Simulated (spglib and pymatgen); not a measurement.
# Sm$_{2}$(SeO$_{3}$)$_{3}$ in P-1

Space group P-1 (No. 2); a = 6.985 Å, b = 7.892 Å, c = 9.079 Å, α = 70.53°, β = 75.79°, γ = 64.03°

```csv
atom,site,symmetry,x,y,z
Sm,2i,1,0.6285,0.3499,0.3216
Sm,2i,1,0.2263,0.3120,0.1285
Se,2i,1,0.4541,0.1738,0.7431
Se,2i,1,0.1888,0.7681,0.0388
Se,2i,1,0.1293,0.2212,0.5124
O,2i,1,0.3249,0.9791,0.1644
O,2i,1,0.3611,0.2095,0.3845
O,2i,1,0.6086,0.2144,0.1057
O,2i,1,0.6822,0.6633,0.1440
O,2i,1,0.9015,0.3421,0.0527
O,2i,1,0.5397,0.3336,0.5925
O,2i,1,0.3019,0.5627,0.1797
O,2i,1,0.8338,0.0119,0.4123
O,2i,1,0.0312,0.6844,0.6386
```

Generate every atomic position in the conventional cell.

28 atoms, in fractional coordinates:

```tsv
atom	x	y	z
Sm	0.3715	0.6501	0.6784
Sm	0.6285	0.3499	0.3216
Sm	0.2263	0.3120	0.1285
Sm	0.7737	0.6880	0.8715
Se	0.4541	0.1738	0.7431
Se	0.5459	0.8262	0.2569
Se	0.1888	0.7681	0.0388
Se	0.8112	0.2319	0.9612
Se	0.1293	0.2212	0.5124
Se	0.8707	0.7788	0.4876
O	0.3249	0.9791	0.1644
O	0.6751	0.0209	0.8356
O	0.3611	0.2095	0.3845
O	0.6389	0.7905	0.6155
O	0.3914	0.7856	0.8943
O	0.6086	0.2144	0.1057
O	0.3178	0.3367	0.8560
O	0.6822	0.6633	0.1440
O	0.0985	0.6579	0.9473
O	0.9015	0.3421	0.0527
O	0.4603	0.6664	0.4075
O	0.5397	0.3336	0.5925
O	0.3019	0.5627	0.1797
O	0.6981	0.4373	0.8203
O	0.1662	0.9881	0.5877
O	0.8338	0.0119	0.4123
O	0.0312	0.6844	0.6386
O	0.9688	0.3156	0.3614
```

The structure is the DFT-relaxed one (GGA, GGA+U or r2SCAN) of Materials Project entry mp-559755. Analysis: spglib and pymatgen, 0.01 Å.
